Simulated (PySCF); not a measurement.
Gas-phase reaction: 2 TaCl3NH + 3 H2 + 2 TaCl5 + 2 N → 4 TaCl4NH2

Computed with PySCF and rigid-rotor harmonic-oscillator thermochemistry at 1 bar. † marks an energy on the PBE0/def2-TZVP geometry and frequencies; other levels use their own. MP2 freezes the core. Open shells (unrestricted): N (multiplicity 4); the rest are closed-shell singlets. Ta: scalar-relativistic def2 core potential, no spin-orbit coupling. TaCl3NH, TaCl4NH2: computed as isolated molecules; such fragments, hydroxides, amides, oligomers or adducts are transient or little studied in the gas. MP2 isn't extrapolated to the basis-set limit.

```json
[
 {"level": "BLYP/def2-TZVP†", "ΔH°(298 K), kJ": "-1196"},
 {"level": "HF/def2-TZVP†", "ΔH°(298 K), kJ": "-730"},
 {"level": "MP2/def2-SVP†", "ΔH°(298 K), kJ": "-1106"},
 {"level": "MP2/def2-TZVPP†", "ΔH°(298 K), kJ": "…"},
 {"level": "PBE/def2-SVP", "ΔH°(298 K), kJ": "-1333"},
 {"level": "PBE/def2-TZVP†", "ΔH°(298 K), kJ": "-1298"},
 {"level": "PBE0/def2-QZVP†", "ΔH°(298 K), kJ": "…"},
 {"level": "PBE0/def2-SVP†", "ΔH°(298 K), kJ": "-1290"},
 {"level": "r2SCAN/def2-TZVP†", "ΔH°(298 K), kJ": "…"},
 {"level": "ωB97M-V/def2-TZVP†", "ΔH°(298 K), kJ": "…"},
 {"level": "ωB97X-V/def2-TZVP†", "ΔH°(298 K), kJ": "-1276"}
]
```

### Question
Fill in the missing entries.

### Answer

- MP2/def2-TZVPP†, ΔH°(298 K), kJ: -1191
- PBE0/def2-QZVP†, ΔH°(298 K), kJ: -1278
- r2SCAN/def2-TZVP†, ΔH°(298 K), kJ: -1239
- ωB97M-V/def2-TZVP†, ΔH°(298 K), kJ: -1274
